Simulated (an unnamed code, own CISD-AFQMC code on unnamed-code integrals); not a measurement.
HAl, SMILES `[AlH]` (lower singlet) (charge 0, multiplicity 1). This singlet lies 1.88 eV below the relaxed triplet at the level composite: frozen-core CCSD(T) with HF/cc-pV5Z and the correlation energy extrapolated as X^-3 from cc-pVQZ and cc-pV5Z, plus full CI minus CCSD(T) in cc-pVDZ // B3LYP-D3(BJ)/def2-TZVP (unnamed code).

Z-matrix (Å, degrees):
```
Al
H 1 1.6619
```
Charge 0, multiplicity 1.

Frozen-core energies in cc-pVTZ from the unnamed code at a geometry from B3LYP-D3(BJ)/def2-TZVP; the HF reference has <S^2> = 0.00 (restricted, and unstable towards unrestricted orbitals) and the T1 diagnostic is 0.013.

```
level                                                                             energy (Ha)  error against full CI (mHa)
--------------------------------------------------------------------------------  -----------  ---------------------------
HF                                                                                 -242.46180                        84.30
MP2                                                                                -242.52384                        22.26
CCSD                                                                               -242.54423                         1.87
CCSD(T)                                                                            -242.54566                         0.44
CCSDT                                                                              -242.54604                         0.06
CCSDT(Q)                                                                           -242.54609                         0.01
phaseless AFQMC, CISD trial (own CISD-AFQMC code on the unnamed code integrals; ±0.06 mHa)   -242.54602                         0.08
full CI                                                                            -242.54610                         0.00
```
